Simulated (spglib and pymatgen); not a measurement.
## CsPrS₂: a form to analyse

```
CELL_PARAMETERS angstrom
      2.13370     1.23190     8.11857
     -2.13370     1.23190     8.11857
      0.00000    -2.46379     8.11857
ATOMIC_POSITIONS crystal
  Cs 0.00000 0.00000 0.00000
  Pr 0.50000 0.50000 0.50000
  S  0.77062 0.77062 0.77062
  S  0.22938 0.22938 0.22938
```

Problem. Compute the reciprocal basis b1, b2, b3 (a_i·b_j = 2π δ_ij).

Solution. rows in 1/Å:
```
 1.4724   0.8501   0.2580
-1.4724   0.8501   0.2580
 0.0000  -1.7001   0.2580
```

Zone volume 1.937 Å⁻³.

Problem. Reduce the Γ-centred 9×9×9 Monkhorst–Pack mesh by symmetry and time reversal: how many points are left?

Solution. 85 of 729.

Problem. Which high-symmetry points and path would a band plot use?

Solution. One answer among several that fit: the path of Hinuma et al. (seekpath, lattice type hR1): Γ–T, T–H_2, H_0–L, L–Γ, Γ–S_0, S_2–F, F–Γ.

```
point      k1       k2      k3
-----  ------  -------  ------
Γ      0.0000   0.0000  0.0000
T      0.5000   0.5000  0.5000
H_2    0.8180   0.1820  0.5000
H_0    0.5000  -0.1820  0.1820
L      0.5000   0.0000  0.0000
S_0    0.3410  -0.3410  0.0000
S_2    0.6590   0.0000  0.3410
F      0.5000   0.0000  0.5000
```

Coordinates from mp-9080 of the Materials Project (computed, not measured). Analysis: spglib and pymatgen, 0.01 Å.
